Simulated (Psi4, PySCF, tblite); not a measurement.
Intermolecular potential of C3H6 ··· Na+ (SMILES C1CC1 and [Na+]) (charge +1). Monomers: optimised at B3LYP-D3(BJ) (def2-TZVP), held rigid. Orientation: lowest of the rigid-body minima from ten starts at GFN2-xTB (searched outside a hard wall at short contacts). R is the distance of the centres of mass, along which the second monomer moves. The shortest distances reach bonding range, where SAPT0 and rigid monomers are unreliable.

GFN2-xTB (tblite); RKS-B3LYP/LANL2DZ = restricted B3LYP/LANL2DZ, with its core potentials past Ne, no counterpoise correction (PySCF); RKS-B3LYP/6-311+G** = PySCF with restricted B3LYP/6-311+G**, spherical d, no counterpoise correction; wB97X-D/def2-TZVP, counterpoise-corrected (Psi4).

Interaction energies in kJ/mol; the last columns give the difference from wB97X-D:

```tsv
R / Å	GFN2-xTB	RKS-B3LYP/LANL2DZ	RKS-B3LYP/6-311+G**	wB97X-D/def2-TZVP	GFN2-xTB − wB97X-D/def2-TZVP	RKS-B3LYP/LANL2DZ − wB97X-D/def2-TZVP	RKS-B3LYP/6-311+G** − wB97X-D/def2-TZVP
2.56	-70.89	-19.60	-34.29	-34.03	-36.86	14.44	-0.25
2.71	-79.77	-40.66	-51.36	-52.39	-27.38	11.73	1.03
2.94	-83.48	-51.77	-57.79	-60.73	-22.74	8.97	2.94
3.14	-81.85	-51.28	-54.38	-58.54	-23.31	7.25	4.15
3.37	-80.61	-46.05	-46.94	-51.80	-28.81	5.75	4.86
3.65	-76.71	-37.84	-37.29	-41.84	-34.87	4.00	4.55
3.97	-68.72	-29.16	-27.95	-31.46	-37.26	2.30	3.52
4.44	-57.45	-19.65	-18.32	-20.40	-37.05	0.75	2.08
5.12	-45.04	-11.49	-10.50	-11.43	-33.62	-0.07	0.93
6.14	-36.21	-5.79	-5.23	-5.53	-30.68	-0.26	0.29
7.42	—	-2.78	-2.61	-2.66	—	-0.12	0.05
```

GFN2-xTB is furthest from wB97X-D/def2-TZVP at 3.97 (-37.26 kJ/mol, below); its mean absolute difference over the points is 31.26 kJ/mol.

RKS-B3LYP/LANL2DZ is furthest from wB97X-D/def2-TZVP at 2.56 (14.44 kJ/mol, above); its mean absolute difference over the points is 5.06 kJ/mol.

RKS-B3LYP/6-311+G** is furthest from wB97X-D/def2-TZVP at 3.37 (4.86 kJ/mol, above); its mean absolute difference over the points is 2.24 kJ/mol.

A dash means that the run gave no value there, or that the column was ended at a point which the program doubted or which failed a test of continuity chosen for this set; such a test can also cut sound points.
